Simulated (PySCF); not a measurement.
Input and output of a self-consistent single point for Si (R-3m, 2 atoms in the cell) (PySCF)

Level of theory: PBESOL, Gaussian basis gth-dzvp, GTH pseudopotentials gth-pbe, FFT density fitting with multigrid run with PySCF.

Input as run:

```python
import numpy as np
from pyscf.pbc import gto, scf, dft

cell = gto.Cell()
cell.a = np.array([[0, 5.11615758, 5.11615758],
              [5.11615758, 0, 5.11615758],
              [5.11615758, 5.11615758, 0]])
cell.atom = '''
Si     0.05454847     0.05454847     0.05454847
Si     2.55807879     2.55807879     2.55807879
'''
cell.unit = 'Bohr'
cell.basis = 'gth-dzvp'
cell.pseudo = 'gth-pbe'
cell.ke_cutoff = 50
cell.precision = 1e-07
cell.max_memory = 2000
cell.verbose = 4
cell.build()

kpts = cell.make_kpts([4, 4, 4])
kmf = dft.KRKS(cell, kpts).multigrid_numint()
kmf.xc = 'pbesol'
kmf.conv_tol = 1e-09
kmf.max_cycle = 100
kmf.diis_start_cycle = 3
kmf.damp = 0.7
kmf = scf.addons.smearing_(kmf, sigma=0.000367493, method='fermi')
kmf.kernel()

res = dict(e_tot=kmf.e_tot, converged=kmf.converged, nao=cell.nao, mesh=cell.mesh, nelectron=cell.nelectron)
res.update(e_free=kmf.e_free, e_zero=kmf.e_zero)
np.savez('results.npz', **res)
eps, occ = np.array(kmf.mo_energy), np.array(kmf.mo_occ)
nk = len(kmf.kpts)
res.update(mo_energy=eps, mo_occ=occ)
print('electrons per cell = %.6f' % (occ.sum() / nk))
full = 1.0
print('highest filled level = %.6f Ha, lowest empty level = %.6f Ha' % (eps[occ > full].max(), eps[occ <= full].min()))
np.savez('results.npz', **res)
```

Log, with long lists cut:

```
[INPUT] verbose = 4
[INPUT] num. atoms = 2
[INPUT] num. electrons = 8
[INPUT] charge = 0
[INPUT] spin (= nelec alpha-beta = 2S) = 0
[INPUT] symmetry False subgroup None
[INPUT] Mole.unit = Bohr
[INPUT] Symbol           X                Y                Z      unit          X                Y                Z       unit  Magmom
[INPUT]  1 Si     0.028865807215   0.028865807215   0.028865807215 AA    0.054548470000   0.054548470000   0.054548470000 Bohr   0.0
[INPUT]  2 Si     1.353676999406   1.353676999406   1.353676999406 AA    2.558078790000   2.558078790000   2.558078790000 Bohr   0.0

nuclear repulsion = -8.42200290679336
number of shells = 6
number of NR pGTOs = 42
number of NR cGTOs = 26
basis = gth-dzvp
ecp = {}
lattice vectors  a1 [0.000000000, 5.116157580, 5.116157580]
                 a2 [5.116157580, 0.000000000, 5.116157580]
                 a3 [5.116157580, 5.116157580, 0.000000000]
dimension = 3
low_dim_ft_type = None
Cell volume = 267.832
rcut = 29.78749249365119 (nimgs = [6 6 6])
precision = 1e-07
pseudo = gth-pbe
ke_cutoff = 50
    = [25 25 25] mesh (15625 PWs)

******** <class 'pyscf.pbc.scf.smearing.SmearingKRKS'> ********
method = SmearingKRKS
initial guess = minao
damping factor = 0.7
level_shift factor = 0
DIIS = <class 'pyscf.scf.diis.CDIIS'>
diis_start_cycle = 3
diis_space = 8
diis_damp = 0
SCF conv_tol = 1e-09
SCF conv_tol_grad = None
SCF max_cycles = 100

******** PBC SCF flags ********
N kpts = 64
Exchange divergence treatment (exxdiv) = ewald
    madelung (= occupied orbital energy shift) = 0.11201917656027796
    Total energy shift due to Ewald probe charge = -1/2 * Nelec*madelung = -0.448076706241
Smearing method = fermi
DF object = <pyscf.pbc.df.fft.FFTDF object>
Uniform grid, mesh = [25 25 25]
Set gradient conv threshold to 3.16228e-05
nelec by numeric integration = 7.999999996836312
init E= -8.0266910431452
    sigma = 0.000367493  Optimized mu = 0.23833753024  entropy = 2.78075389723e-15
nelec by numeric integration = 7.999999999999703
    Total E(T) = -7.8372724255456  Free energy = -7.8372724255456  E0 = -7.8372724255456
cycle= 1 E= -7.8372724255456  delta_E= 0.189  |g|= 0.289  |ddm|=   63
    sigma = 0.000367493  Optimized mu = 0.242930951054  entropy = 1.34601513887e-12
nelec by numeric integration = 7.9999999999995905
    Total E(T) = -7.83814450034865  Free energy = -7.83814450034866  E0 = -7.83814450034865
cycle= 2 E= -7.83814450034865  delta_E= -0.000872  |g|= 0.179  |ddm|= 7.77
    sigma = 0.000367493  Optimized mu = 0.252524193141  entropy = 3.60502711279e-07
nelec by numeric integration = 7.9999999999993525
    Total E(T) = -7.83865962278018  Free energy = -7.83865962291267  E0 = -7.83865962284643
cycle= 3 E= -7.83865962278018  delta_E= -0.000515  |g|= 0.0505  |ddm|= 15.3
    sigma = 0.000367493  Optimized mu = 0.2500200489  entropy = 1.37095533799e-08
nelec by numeric integration = 7.999999999999425
    Total E(T) = -7.83869747290868  Free energy = -7.83869747291371  E0 = -7.8386974729112
cycle= 4 E= -7.83869747290868  delta_E= -3.79e-05  |g|= 0.0141  |ddm|= 4.68
    sigma = 0.000367493  Optimized mu = 0.250557386907  entropy = 2.88436334429e-08
nelec by numeric integration = 7.99999999999941
    Total E(T) = -7.83870063590515  Free energy = -7.83870063591575  E0 = -7.83870063591045
cycle= 5 E= -7.83870063590515  delta_E= -3.16e-06  |g|= 0.000325  |ddm|= 1.01
    sigma = 0.000367493  Optimized mu = 0.250556587891  entropy = 2.85368746525e-08
nelec by numeric integration = 7.999999999999411
    Total E(T) = -7.83870063719095  Free energy = -7.83870063720144  E0 = -7.83870063719619
cycle= 6 E= -7.83870063719095  delta_E= -1.29e-09  |g|= 7.83e-06  |ddm|= 0.005
    sigma = 0.000367493  Optimized mu = 0.250556462131  entropy = 2.85479568863e-08
nelec by numeric integration = 7.99999999999941
    Total E(T) = -7.83870063719148  Free energy = -7.83870063720197  E0 = -7.83870063719672
cycle= 7 E= -7.83870063719148  delta_E= -5.29e-13  |g|= 1.77e-06  |ddm|= 0.00036
    sigma = 0.000367493  Optimized mu = 0.25055645137  entropy = 2.85480645756e-08
nelec by numeric integration = 7.999999999999411
    Total E(T) = -7.83870063719148  Free energy = -7.83870063720198  E0 = -7.83870063719673
Extra cycle  E= -7.83870063719148  delta_E= -5.33e-15  |g|= 1.82e-06  |ddm|= 5.68e-05
converged SCF energy = -7.83870063719148
electrons per cell = 8.000000
highest filled level = 0.243846 Ha, lowest empty level = 0.257416 Ha
```

The run converged in 7 iterations.

The starting cell has typed, rounded lattice constants, without a prior relaxation at this level. Its lattice was rescaled by up to half a per cent. One atom was moved a little off its site on purpose. Values carry the incompleteness of an atom-centred basis.

Cost on one core of a shared machine: roughly 50 s.
